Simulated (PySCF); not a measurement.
A structure optimised at PBE-D3(BJ)/def2-TZVPD, used in a PySCF frequency run:

```
B
H 1 1.2132
H 1 1.2132 2 119.48
H 1 1.2132 2 119.48 3 -165.76
Na 1 2.7086 2 94.14 3 97.12
```
Charge -1, spin multiplicity 1.

Write its SMILES, formula and point group.

[BH3-][Na], BH₃Na, C3v

What are its rotational constants (standard atomic weights)?

114.13, 7.6003, 7.6003 GHz
